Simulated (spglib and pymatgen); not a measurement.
Space group Cmmm (No. 65); a = 3.846 Å, b = 14.058 Å, c = 3.577 Å, α = 90.00°, β = 90.00°, γ = 90.00°

```
atom  site  symmetry       x       y       z
----  ----  --------  ------  ------  ------
Tm      4j       m2m  0.5000  0.1394  0.5000
In      2a       mmm  0.0000  0.0000  0.0000
Ni      4i       m2m  0.0000  0.1989  0.0000
```

Question: List the spots of the zero-order Laue zone for the beam along [111].

Answer: one of each Friedel pair, out to 0.81 1/Å (kinematic intensities, thin crystal, no double diffraction; above 0.5 % of the strongest):

| hkl | g (1/Å) | d (Å) | I (%) |
|---|---|---|---|
| 2 -2 0 | 0.539 | 1.855 | 1.6 |
| 0 2 -2 | 0.577 | 1.733 | 1.4 |
| 1 -3 2 | 0.652 | 1.533 | 27 |
| 2 0 -2 | 0.764 | 1.310 | 100 |
| 3 -3 0 | 0.809 | 1.236 | 18 |
| 2 -4 2 | 0.815 | 1.227 | 3.3 |

Structure: Materials Project mp-1068283, relaxed with DFT. (spglib and pymatgen; tolerance 0.01 Å.)
